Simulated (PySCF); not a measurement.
Vertical excitations of a molecule C₄H₆ClF from TDDFT-PBE/def2-SVPD run with PySCF 2.14.0, as energy in eV (oscillator strength): 6.11 (0.000), 6.29 (0.163), 6.34 (0.009), 6.60 (0.026), 6.97 (0.049), 7.28 (0.007), 7.40 (0.004), 7.41 (0.008), 7.45 (0.018), 7.64 (0.015). Lowest triplet (TDA): 4.23 eV. Geometry optimised at ωB97X-D3(BJ)/def2-SVP. One conformer was computed; it need not be the lowest.

Question: Which molecule gave these data?
A) C/C(F)=C(\C)Cl
B) CC(C)=C(F)Cl
C) C=C(Cl)[C@H](C)F
D) FC1(Cl)CCC1

Answer: C, C=C(Cl)[C@H](C)F
